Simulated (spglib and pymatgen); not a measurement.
**CsNdO$_{2}$: a form to analyse**

```cif
data_Cs2Nd2O4
_chemical_formula_sum 'Cs2 Nd2 O4'
_space_group_name_H-M_alt 'P63/mmc'
_space_group_IT_number 194
_space_group_name_Hall '-P 6c 2c'
_cell_length_a 3.68182
_cell_length_b 3.68182
_cell_length_c 13.79337
_cell_angle_alpha 90.000
_cell_angle_beta 90.000
_cell_angle_gamma 120.000
loop_
_atom_site_label
_atom_site_type_symbol
_atom_site_symmetry_multiplicity
_atom_site_Wyckoff_symbol
_atom_site_fract_x
_atom_site_fract_y
_atom_site_fract_z
_atom_site_occupancy
Cs1 Cs 2 d 0.66667 0.33333 0.25000 1
Nd1 Nd 2 a 0.00000 0.00000 0.00000 1
O1 O 4 f 0.33333 0.66667 0.08543 1
```

### Question
Treat the ions as point charges Cs +1, Nd +3, O -2: what are the Madelung potentials and the lattice sum per formula unit?

### Answer
Ewald energy -86.98 eV per CsNdO2 (-8393 kJ/mol). Potentials: Cs (2d) -8.97 V, Nd (2a) -28.73 V, O (4f) 19.70 V (zero of potential: the cell average). This is the point-charge term alone, without repulsion, polarisation or covalency.

Structure: Materials Project mp-553308, relaxed with DFT. (spglib and pymatgen; tolerance 0.01 Å.)
